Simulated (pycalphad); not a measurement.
## Effect of Zn content in Sn-Zn

Source of the numbers: pycalphad with the COST 507 light-alloy database (1999); pressure 1 atm. The data set is of 1999 and partly superseded. Phase fractions are per mole of atoms.

Task: One of these alloys has its liquidus at 225 °C, its solidus at 199 °C, and holds BCT_A5 0.82, HCP_ZN 0.18 at 177 °C. Which?
(A) Sn-54.53Zn (at.%)
(B) Sn-18.17Zn (at.%)
(C) Sn-72.7Zn (at.%)

Result: B, Sn-18.17Zn (at.%). The others: Sn-54.53Zn (at.%), liquidus 344, solidus 199; Sn-72.7Zn (at.%), liquidus 367, solidus 199

HCP_ZN is hcp (Zn); BCT_A5 is bct (Sn).
